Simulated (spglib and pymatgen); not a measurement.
LaCeSn6 in P4/mmm

Space group P4/mmm (No. 123); a = 4.769 Å, b = 4.769 Å, c = 9.528 Å, α = 90.00°, β = 90.00°, γ = 90.00°

```tsv
atom	site	symmetry	x	y	z
La	1b	4/mmm	0.0000	0.0000	0.5000
Ce	1a	4/mmm	0.0000	0.0000	0.0000
Sn	1c	4/mmm	0.5000	0.5000	0.0000
Sn	1d	4/mmm	0.5000	0.5000	0.5000
Sn	4i	2mm.	0.0000	0.5000	0.2467
```

Q: How many optical modes are there at Γ, of which symmetry, and which show in IR and Raman spectra?

A: Point group 4/mmm, 8 atoms in the primitive cell, 24 modes. Γ = A1g + B1g + 2Eg + 5A2u + B2u + 6Eu. Acoustic: A2u + Eu. IR active: 4A2u + 5Eu. Raman active: A1g + B1g + 2Eg. Silent: B2u. (Labels as in phonopy's character tables, standard setting.)

The structure is the DFT-relaxed one (GGA, GGA+U or r2SCAN) of Materials Project entry mp-1223176. By spglib and pymatgen, symprec 0.01 Å.
